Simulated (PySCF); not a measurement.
Gas-phase reaction: 4 (CH3)3SiF → 4 SiH3F + 3 C4H8 (isobutene)

Computed with PySCF (xtb for GFN2) and rigid-rotor harmonic-oscillator thermochemistry at 1 bar. † marks an energy on the PBE0/def2-TZVP geometry and frequencies; other levels use their own. MP2 freezes the core. All species are closed-shell singlets. MP2 isn't extrapolated to the basis-set limit.

MP2/def2-TZVPP† gives ΔH°(298 K) = 810 kJ.

Question: What do ωB97X-V/def2-TZVP†, PBE/def2-TZVP†, GFN2-xTB give?

Answer: ωB97X-V/def2-TZVP†: 810 kJ; PBE/def2-TZVP†: 780 kJ; GFN2-xTB: -75 kJ. For scale, ΔH°(298 K) is 810 kJ at this level, 822 kJ at ωB97M-V/def2-TZVP†, and runs from -75 to 887 kJ over the 18 levels computed.
